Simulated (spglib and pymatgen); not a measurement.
This cell was written in a non-standard basis with a shifted origin.

```xyz
10
Lattice="1.0303 5.4496 4.8694 -0.9758 -7.2550 0.9403 4.1122 -8.6393 -9.0945" Properties=species:S:1:pos:R:3 pbc="T T T"
Na     0.6824     0.4150     2.0557
Na     1.6471    -5.2169     0.2966
Na     1.8109    -1.5795    -1.7603
Na     2.7756    -7.2114    -3.5194
Se     4.1478    -9.6608    -4.2934
Se     2.4937    -4.2813    -2.6062
Se     0.9643    -2.5152     1.1426
Se     2.4467   -13.0300    -5.3244
Zn     3.2836   -10.8941    -6.2614
Zn     4.2866    -4.5417    -4.2968
```

Problem. Determine the space group and list the independent atoms.

Solution. Orthorhombic, point group mmm, Pearson symbol oI20; the primitive cell holds 10 atoms. Sites, in one of the equivalent choices of origin:

Space group Ibam (No. 72); a = 6.6050 Å, b = 11.7151 Å, c = 6.0841 Å, α = β = γ = 90.00°

```
atom  site  symmetry       x       y       z
----  ----  --------  ------  ------  ------
Na      8j       ..m  0.3406  0.1387  0.0000
Zn      4a       222  0.0000  0.0000  0.2500
Se      8j       ..m  0.2848  0.3853  0.0000
```

Structure: Materials Project mp-1021465, relaxed with DFT. Analysis: spglib and pymatgen, 0.01 Å.
